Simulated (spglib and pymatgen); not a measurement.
# Y6MnBi2 in P-62m

Space group P-62m (No. 189); a = 8.2835 Å, b = 8.2835 Å, c = 4.4433 Å, α = 90.00°, β = 90.00°, γ = 120.00°

```json
[
 {"atom": "Y", "site": "3g", "symmetry": "m2m", "x": "0.7618", "y": "0.7618", "z": "0.5000"},
 {"atom": "Y", "site": "3f", "symmetry": "m2m", "x": "0.0000", "y": "0.5987", "z": "0.0000"},
 {"atom": "Mn", "site": "1a", "symmetry": "-62m", "x": "0.0000", "y": "0.0000", "z": "0.0000"},
 {"atom": "Bi", "site": "2d", "symmetry": "-6..", "x": "0.3333", "y": "0.6667", "z": "0.5000"}
]
```

All Bi atoms are moved by 0.15 Å along [001], the rest is kept.

Task: Which space group has the crystal after this change?

Result: Trigonal, point group 3m (order 6, from 12), Pearson symbol hP9. (No energy is implied.) Sites in one of the equivalent settings:

Space group P31m (No. 157); a = 8.284 Å, b = 8.284 Å, c = 4.443 Å, α = 90.00°, β = 90.00°, γ = 120.00°

```
atom  site  symmetry       x       y       z
----  ----  --------  ------  ------  ------
Y       3c       ..m  0.7618  0.7618  0.5000
Y       3c       ..m  0.0000  0.5987  0.0000
Mn      1a       3.m  0.0000  0.0000  0.0000
Bi      2b       3..  0.3333  0.6667  0.5338
```

The structure is the DFT-relaxed one (GGA, GGA+U or r2SCAN) of Materials Project entry mp-1205904. Worked out with spglib and pymatgen to 0.01 Å.
